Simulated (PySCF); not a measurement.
C3H12AlN, charge +1, doublet, at a GFN2-xTB geometry (such geometries of metal compounds can be far from the true shape) (a state made from the parent by changing its charge; the spin is typed, not shown lowest), atoms displaced at random by about 0.03 Å a coordinate; PySCF with TPSS/STO-3G, gradient.

Here is a job for PySCF.
```python
from pyscf import gto, scf, dft

mol = gto.Mole()
mol.atom = '''
    Al   -0.12604494    0.11590029    0.09061167
    C     0.08687240    2.05770770   -0.16905749
    H     1.07981551    2.37849246    0.16748319
    H    -0.69646491    2.55304765    0.47585801
    H    -0.16262635    2.33744191   -1.11880832
    C     0.41568361   -0.63466118    1.89131817
    H     1.38580946   -0.26394895    2.22658473
    H     0.44600310   -1.76471957    1.92268678
    H    -0.32500368   -0.34544407    2.68688408
    C    -1.83676216   -0.77096120   -0.68083564
    H    -2.58757688   -0.39612094   -0.09932975
    H    -1.76478749   -1.89873988   -0.61283041
    H    -1.95208250   -0.45261935   -1.70549590
    N     1.37402847   -0.64440273   -1.06273260
    H     1.35618780   -1.68551360   -1.15729801
    H     2.31559953   -0.32639462   -0.84914811
    H     1.19708195   -0.37553851   -2.09113620
'''
mol.basis = 'sto-3g'
mol.charge = 1
mol.spin = 1
mol.verbose = 4
mol.build()

mf = dft.UKS(mol)
mf.xc = 'tpss'
mf.kernel()
g = mf.nuc_grad_method()
grad = g.kernel()
```

Task: Write the output that PySCF gives for this input, abridged.

Result: 
```
PySCF version 2.14.0

[INPUT] verbose = 4
[INPUT] num. atoms = 17
[INPUT] num. electrons = 49
[INPUT] charge = 1
[INPUT] spin (= nelec alpha-beta = 2S) = 1
[INPUT] symmetry False subgroup None
[INPUT] Mole.unit = angstrom
[INPUT] Symbol           X                Y                Z      unit          X                Y                Z       unit  Magmom
[...]
nuclear repulsion = 234.087802112147
number of shells = 29
number of NR pGTOs = 123
number of NR cGTOs = 41
basis = sto-3g
ecp = {}

******** <class 'pyscf.dft.uks.UKS'> ********
method = UKS
initial guess = minao
damping factor = 0
level_shift factor = 0
DIIS = <class 'pyscf.scf.diis.CDIIS'>
diis_start_cycle = 1
diis_space = 8
diis_damp = 0
SCF conv_tol = 1e-09
SCF conv_tol_grad = None
SCF max_cycles = 50
direct_scf = True
direct_scf_tol = 1e-13
number electrons alpha = 25  beta = 24
XC library pyscf.dft.libxc version 7.1.2
    S. Lehtola, C. Steigemann, M. J. T. Oliveira, and M. A. L. Marques,  SoftwareX 7, 1–5 (2018)
XC functionals = tpss
    J. Tao, J. P. Perdew, V. N. Staroverov, and G. E. Scuseria,  Phys. Rev. Lett. 91, 146401 (2003)
    J. P. Perdew, J. Tao, V. N. Staroverov, and G. E. Scuseria,  J. Chem. Phys. 120, 6898 (2004)
    J. Tao, J. P. Perdew, V. N. Staroverov, and G. E. Scuseria,  Phys. Rev. Lett. 91, 146401 (2003)
    J. P. Perdew, J. Tao, V. N. Staroverov, and G. E. Scuseria,  J. Chem. Phys. 120, 6898 (2004)
radial grids:
    Treutler-Ahlrichs [JCP 102, 346 (1995); DOI:10.1063/1.469408] (M4) radial grids

becke partition: Becke, JCP 88, 2547 (1988); DOI:10.1063/1.454033
pruning grids: <function nwchem_prune>
grids dens level: 3
symmetrized grids: False
atomic radii adjust function: <function treutler_atomic_radii_adjust>
small_rho_cutoff = 0
Set gradient conv threshold to 3.16228e-05
tot grids = 193136
init E= -413.366370133945

cycle= 1 E= -413.478591609129  delta_E= -0.112  |g|= 0.338  |ddm|= 3.18
cycle= 2 E= -413.3454235701  delta_E= 0.133  |g|= 0.521  |ddm|= 1.55
cycle= 3 E= -413.528965083678  delta_E= -0.184  |g|= 0.182  |ddm|= 1.35
cycle= 4 E= -413.506563127402  delta_E= 0.0224  |g|= 0.204  |ddm|= 1.23
cycle= 5 E= -413.545132193614  delta_E= -0.0386  |g|= 0.11  |ddm|= 1.21
cycle= 6 E= -413.539043507768  delta_E= 0.00609  |g|= 0.131  |ddm|= 0.603
cycle= 7 E= -413.547356309133  delta_E= -0.00831  |g|= 0.0893  |ddm|= 0.765
cycle= 8 E= -413.52935716453  delta_E= 0.018  |g|= 0.146  |ddm|= 1.11
cycle= 9 E= -413.528718674768  delta_E= 0.000638  |g|= 0.147  |ddm|= 0.0318
cycle= 10 E= -413.519764079844  delta_E= 0.00895  |g|= 0.17  |ddm|= 0.261
cycle= 11 E= -413.540581511823  delta_E= -0.0208  |g|= 0.117  |ddm|= 1.22
cycle= 12 E= -413.537184327233  delta_E= 0.0034  |g|= 0.129  |ddm|= 0.0852
cycle= 13 E= -413.536083628226  delta_E= 0.0011  |g|= 0.133  |ddm|= 0.0572
cycle= 14 E= -413.547384792176  delta_E= -0.0113  |g|= 0.0898  |ddm|= 0.371
cycle= 15 E= -413.541593368099  delta_E= 0.00579  |g|= 0.114  |ddm|= 0.906
cycle= 16 E= -413.53478724454  delta_E= 0.00681  |g|= 0.137  |ddm|=  1.1
cycle= 17 E= -413.546669357545  delta_E= -0.0119  |g|= 0.0948  |ddm|= 1.04
cycle= 18 E= -413.519797326745  delta_E= 0.0269  |g|= 0.167  |ddm|= 1.21
cycle= 19 E= -413.532476108342  delta_E= -0.0127  |g|= 0.138  |ddm|= 1.11
cycle= 20 E= -413.514685681452  delta_E= 0.0178  |g|= 0.179  |ddm|= 0.996
cycle= 21 E= -413.532362085628  delta_E= -0.0177  |g|= 0.138  |ddm|= 0.994
cycle= 22 E= -413.538940625705  delta_E= -0.00658  |g|= 0.118  |ddm|= 0.16
cycle= 23 E= -413.539738648671  delta_E= -0.000798  |g|= 0.12  |ddm|= 1.12
cycle= 24 E= -413.511329081244  delta_E= 0.0284  |g|= 0.189  |ddm|= 0.998
cycle= 25 E= -413.527024903282  delta_E= -0.0157  |g|= 0.155  |ddm|= 0.645
cycle= 26 E= -413.52896613783  delta_E= -0.00194  |g|= 0.15  |ddm|= 0.0427

cycle= 27 E= -413.553802593706  delta_E= -0.0248  |g|= 0.0538  |ddm|= 0.89
cycle= 28 E= -413.540910447146  delta_E= 0.0129  |g|= 0.113  |ddm|= 0.737
cycle= 29 E= -413.534065661075  delta_E= 0.00684  |g|= 0.133  |ddm|= 0.183
cycle= 30 E= -413.523430591667  delta_E= 0.0106  |g|= 0.164  |ddm|= 0.215
cycle= 31 E= -413.522168592023  delta_E= 0.00126  |g|= 0.169  |ddm|= 0.0318
cycle= 32 E= -413.538476676718  delta_E= -0.0163  |g|= 0.124  |ddm|= 1.21
cycle= 33 E= -413.519516373002  delta_E= 0.019  |g|= 0.172  |ddm|= 1.21
cycle= 34 E= -413.528602927011  delta_E= -0.00909  |g|= 0.156  |ddm|=  1.2
cycle= 35 E= -413.527098789142  delta_E= 0.0015  |g|= 0.16  |ddm|= 0.0145
cycle= 36 E= -413.52626323503  delta_E= 0.000836  |g|= 0.161  |ddm|= 0.0734
cycle= 37 E= -413.512905759685  delta_E= 0.0134  |g|= 0.183  |ddm|= 0.947
cycle= 38 E= -413.509798617468  delta_E= 0.00311  |g|= 0.199  |ddm|= 0.599
cycle= 39 E= -413.533164506476  delta_E= -0.0234  |g|= 0.139  |ddm|= 0.341
cycle= 40 E= -413.546104896871  delta_E= -0.0129  |g|= 0.0951  |ddm|= 1.07
cycle= 41 E= -413.510789120141  delta_E= 0.0353  |g|= 0.193  |ddm|= 1.22
cycle= 42 E= -413.503543490681  delta_E= 0.00725  |g|= 0.21  |ddm|= 0.0428
cycle= 43 E= -413.503383749986  delta_E= 0.00016  |g|= 0.211  |ddm|= 0.0134
cycle= 44 E= -413.54506574933  delta_E= -0.0417  |g|= 0.101  |ddm|= 1.22
cycle= 45 E= -413.534646353645  delta_E= 0.0104  |g|= 0.139  |ddm|= 0.232
cycle= 46 E= -413.532166482625  delta_E= 0.00248  |g|= 0.146  |ddm|= 0.0818
cycle= 47 E= -413.508610766969  delta_E= 0.0236  |g|=  0.2  |ddm|= 1.21
cycle= 48 E= -413.513862431684  delta_E= -0.00525  |g|= 0.188  |ddm|= 0.0468
cycle= 49 E= -413.54777574085  delta_E= -0.0339  |g|= 0.0872  |ddm|= 1.19
cycle= 50 E= -413.526204227935  delta_E= 0.0216  |g|= 0.155  |ddm|= 1.14
SCF not converged.
SCF energy = -413.526204227935 after 50 cycles  <S^2> = 0.75255227  2S+1 = 2.0025506

WARN: Ground state UKS not converged

******** <class 'pyscf.grad.uks.Gradients'> for <class 'pyscf.dft.uks.UKS'> ********
unit = Eh/Bohr
grid_response = False
--------------- UKS gradients ---------------
         x                y                z
0 Al    -0.0204771217     0.0536907452    -0.0200998570
1 C     0.0294418515    -0.0513266822    -0.0794800374
2 H     0.0074929446     0.0222732964     0.0073636682
3 H    -0.0247434074     0.0290173372     0.0094065304
4 H     0.0022976839    -0.0036634068     0.0675140544
5 C     0.0312311952    -0.0097603346     0.0323869889
6 H    -0.0234798042    -0.0061846037    -0.0099070005
7 H    -0.0022501203     0.0007147259     0.0014215931
8 H     0.0003660164    -0.0010983693    -0.0028636180
9 C    -0.0820319740     0.0201586508     0.0238942343
10 H     0.0650234306    -0.0265988201    -0.0469613675
11 H    -0.0035260784    -0.0134971613    -0.0026048631
12 H     0.0054226602    -0.0048145836     0.0236461348
13 N     0.0728025540    -0.0202411893     0.0329937437
14 H    -0.0092082998     0.0192948081    -0.0115824267
15 H    -0.0406218574    -0.0046930680    -0.0100882208
16 H    -0.0077605624    -0.0032860269    -0.0150401439
----------------------------------------------
```

The run did not converge; its last values are not results.
